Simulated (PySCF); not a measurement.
Gas-phase reaction: (HBO2)3 ⇌ B(OH)3 + B2O3

Method: PySCF energies plus ideal-gas RRHO corrections (1 bar). † marks an energy on the PBE0/def2-TZVP geometry and frequencies; other levels use their own. 6-31G* has spherical d functions here. All species are closed-shell singlets. B3LYP is the form with VWN-RPA correlation.

B3LYP/6-31G* gives ΔH°(298 K) = 408 kJ.

What do ωB97M-V/def2-TZVP†, M06-2X/def2-TZVP†, PBE0/def2-TZVP give?

ωB97M-V/def2-TZVP†: 421 kJ; M06-2X/def2-TZVP†: 438 kJ; PBE0/def2-TZVP: 423 kJ. For scale, ΔH°(298 K) is 408 kJ at this level, 421 kJ at ωB97M-V/def2-TZVP†, and runs from 225 to 471 kJ over the 18 levels computed († marks an energy on the PBE0/def2-TZVP geometry).
